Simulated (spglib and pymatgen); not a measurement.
Sm₃(Al₃Ru)₄ structure problem

An unreduced description of a crystal follows.

```
CELL_PARAMETERS angstrom
     12.60323    -2.89740     1.57985
     -8.49423     8.45173     9.46541
      5.88582    -2.20083     7.24705
ATOMIC_POSITIONS crystal
  Al 0.42869 0.05621 0.94354
  Al 0.42869 0.89366 0.76906
  Al 0.42869 0.89366 0.11802
  Al 0.74268 0.49420 0.12956
  Al 0.11471 0.18022 0.75753
  Al 0.42869 0.21875 0.61802
  Al 0.91633 0.21875 0.78143
  Al 0.11471 0.61821 0.25753
  Al 0.94106 0.73112 0.75670
  Al 0.94106 0.73112 0.10566
  Al 0.94106 0.89366 0.25670
  Al 0.74268 0.93220 0.62956
  Al 0.42869 0.38954 0.18798
  Al 0.91633 0.38130 0.63039
  Al 0.42869 0.05621 0.44354
  Al 0.42869 0.72288 0.19910
  Al 0.94106 0.89366 0.60566
  Al 0.91633 0.38130 0.28143
  Al 0.42869 0.38954 0.69910
  Al 0.42869 0.61821 0.94354
  Al 0.91633 0.21875 0.13039
  Al 0.42869 0.21875 0.26906
  Al 0.42869 0.49420 0.44354
  Al 0.42869 0.72288 0.68798
  Ru 0.92869 0.05621 0.19354
  Ru 0.42869 0.55621 0.69354
  Ru 0.42869 0.05621 0.69354
  Ru 0.92869 0.05621 0.69354
  Ru 0.92869 0.55621 0.69354
  Ru 0.42869 0.05621 0.19354
  Ru 0.42869 0.55621 0.19354
  Ru 0.92869 0.55621 0.19354
  Sm 0.42869 0.86335 0.44354
  Sm 0.00727 0.24907 0.36496
  Sm 0.00727 0.44193 0.86496
  Sm 0.42869 0.24907 0.94354
  Sm 0.85011 0.67049 0.52212
  Sm 0.85011 0.86335 0.02212
```

Task: What is the symmetry of this crystal? Give space group, standard cell and sites.

Result: Hexagonal, point group 6/mmm, Pearson symbol hP38; the primitive cell holds 38 atoms. Sites, in one of the equivalent choices of origin:

Space group P6₃/mmc (No. 194); a = 8.8162 Å, b = 8.8162 Å, c = 9.5920 Å, α = 90.00°, β = 90.00°, γ = 120.00°

| atom | site | symmetry | x | y | z |
|---|---|---|---|---|---|
| Sm | 6h | mm2 | 0.1929 | 0.3857 | 0.2500 |
| Al | 4f | 3m. | 0.3333 | 0.6667 | 0.0056 |
| Al | 12k | .m. | 0.3251 | 0.1625 | 0.0755 |
| Al | 6h | mm2 | 0.5620 | 0.1240 | 0.2500 |
| Al | 2b | -6m2 | 0.0000 | 0.0000 | 0.2500 |
| Ru | 6g | .2/m. | 0.5000 | 0.5000 | 0.5000 |
| Ru | 2a | -3m. | 0.0000 | 0.0000 | 0.0000 |

Structure: Materials Project mp-1208914, relaxed with DFT. Worked out with spglib and pymatgen to 0.01 Å.
